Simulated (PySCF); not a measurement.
Be3, SMILES [Be]1[Be][Be]1.

Geometry: B3LYP-D3(BJ)/def2-TZVPD.

Two levels are set side by side: PBE/def2-TZVPD (PySCF) and ωB97X/def2-TZVPD (PySCF). Same geometry, gas phase. Differences are taken from unrounded values.

```csv
quantity,ωB97X
orbital gap (eV),6.39
highest occupied level (eV),-7.28
lowest empty level (eV),-0.90
mean polarisability (bohr³),137.8
```

Task: What does PBE give, and how far is it from ωB97X? (An estimate is asked for; the answer gives what the named calculation found.)

Result: 
| quantity | PBE | PBE minus ωB97X |
|---|---|---|
| orbital gap (eV) | 1.10 | -5.28 |
| highest occupied level (eV) | -4.91 | 2.37 |
| lowest empty level (eV) | -3.81 | -2.91 |
| mean polarisability (bohr³) | 124.3 | -13.5 |

Without exact exchange PBE keeps part of each electron's self-repulsion, which lifts occupied levels and narrows the gap. Differences between two approximate levels are no errors against the true value.

Rough cost on one machine, each run with all the roots and properties that it gave: ωB97X against PBE within a factor of 2.
